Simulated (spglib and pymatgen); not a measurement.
Total pair distribution g(r) of the ideal crystal, all pairs weighted alike, broadened by a Gaussian of σ = 0.08 Å:

```
r (Å) | g(r)
      2.1 |  0.00
      2.2 |  0.02
      2.3 | ## 0.32
      2.4 | ######## 1.40
      2.5 | ######## 1.30
      2.6 | # 0.25
      2.7 |  0.01
      2.8 |  0.00
      2.9 | # 0.09
      3.0 | ######## 1.40
      3.1 | ############################## 5.10
      3.2 | ############################# 4.89
      3.3 | ########## 1.75
      3.4 | ### 0.55
      3.5 | ### 0.47
      3.6 | #### 0.62
      3.7 | ### 0.49
      3.8 | ###### 1.07
      3.9 | ############## 2.34
      4.0 | ######### 1.46
      4.1 | # 0.22
      4.2 |  0.01
      4.3 |  0.00
      4.4 |  0.03
      4.5 | ## 0.34
      4.6 | ##### 0.91
      4.7 | ### 0.53
      4.8 | ## 0.28
      4.9 | ##### 0.92
      5.0 | ############# 2.18
      5.1 | ################# 2.90
      5.2 | ############ 2.06
      5.3 | #### 0.75
      5.4 | # 0.12
      5.5 | ## 0.26
      5.6 | ### 0.51
      5.7 | #### 0.67
      5.8 | ###### 1.09
      5.9 | ####### 1.17
      6.0 | ######### 1.57
```

**Question.** Pick the candidate that matches the pair distribution.
A) Sr3CaS4, Cmmm (No. 65), a = 8.4398 Å, b = 11.9324 Å, c = 4.2195 Å, α = β = γ = 90.00°
B) Sr(CaSi3)2, C2/m (No. 12), a = 12.2047 Å, b = 3.9694 Å, c = 8.3329 Å, α = γ = 90.00°, β = 92.96°
C) SrCa3Si4, Pmm2 (No. 25), a = 3.9418 Å, b = 4.6157 Å, c = 10.9044 Å, α = β = γ = 90.00°
D) Sr5Ca3Si4, Pm (No. 6), a = 8.0876 Å, b = 4.9907 Å, c = 9.2413 Å, α = γ = 90.00°, β = 90.46°

**Answer.** C, SrCa3Si4, Pmm2 (No. 25), a = 3.9418 Å, b = 4.6157 Å, c = 10.9044 Å, α = β = γ = 90.00°

Other candidates: Sr3CaS4, DFT-relaxed, Materials Project mp-1218367; Sr(CaSi3)2, DFT-relaxed, Materials Project mp-1218893; Sr5Ca3Si4, DFT-relaxed, Materials Project mp-1218334.

Structure: Materials Project mp-1218362, relaxed with DFT. Analysis: spglib and pymatgen, 0.01 Å.
